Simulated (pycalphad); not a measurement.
Effect of Sn content in Al-Sn

All values are pycalphad results on the COST 507 light-alloy database (1999) (1 atm), not direct measurements. The database dates from 1999; later assessments differ in places, in temperatures and in the compounds included. Phase fractions are per mole of atoms.

| alloy | liquidus (°C) | first solid | solidus (°C) | phases at 267 °C |
|---|---|---|---|---|
| Al-2.25Sn (at.%) | 647 | FCC_A1 | 229 | FCC_A1 0.98, LIQUID 0.02 |
| Al-3.38Sn (at.%) | 641 | FCC_A1 | 229 | FCC_A1 0.97, LIQUID 0.03 |
| Al-4.5Sn (at.%) | 635 | FCC_A1 | 229 | FCC_A1 0.95, LIQUID 0.05 |
| Al-6.75Sn (at.%) | 626 | FCC_A1 | 229 | FCC_A1 0.93, LIQUID 0.07 |

FCC_A1 is fcc.
